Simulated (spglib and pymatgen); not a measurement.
**Ca2InN: one structure**

An unreduced description of a crystal follows.

```cif
data_Ca4In2N2
_chemical_formula_sum 'Ca4 In2 N2'
_space_group_name_H-M_alt 'P 1'
_space_group_IT_number 1
_cell_length_a 10.29681
_cell_length_b 20.29355
_cell_length_c 4.97452
_cell_angle_alpha 90.000
_cell_angle_beta 90.000
_cell_angle_gamma 9.793
loop_
_space_group_symop_operation_xyz
  'x, y, z'
loop_
_atom_site_label
_atom_site_type_symbol
_atom_site_fract_x
_atom_site_fract_y
_atom_site_fract_z
_atom_site_occupancy
Ca1 Ca 0.72316 0.11183 0.64879 1
Ca2 Ca 0.72316 0.70957 0.14879 1
Ca3 Ca 0.72316 0.54951 0.14879 1
Ca4 Ca 0.72316 0.95177 0.64879 1
In1 In 0.72316 0.29243 0.64879 1
In2 In 0.72316 0.36891 0.14879 1
N1 N 0.72316 0.52994 0.64879 1
N2 N 0.72316 0.13140 0.14879 1
```

Problem. What is the symmetry of this crystal? Give space group, standard cell and sites.

Solution. Orthorhombic, point group mmm, Pearson symbol oS16; the primitive cell holds 8 atoms. Sites, in one of the equivalent choices of origin:

Space group Cmcm (No. 63); a = 3.503 Å, b = 20.294 Å, c = 4.975 Å, α = β = γ = 90.00°

| atom | site | symmetry | x | y | z |
|---|---|---|---|---|---|
| Ca | 4c | m2m | 0.0000 | 0.2188 | 0.2500 |
| Ca | 4c | m2m | 0.0000 | 0.3789 | 0.2500 |
| In | 4c | m2m | 0.0000 | 0.0382 | 0.2500 |
| N | 4c | m2m | 0.0000 | 0.1993 | 0.7500 |

Coordinates from mp-510086 of the Materials Project (computed, not measured). Analysis: spglib and pymatgen, 0.01 Å.
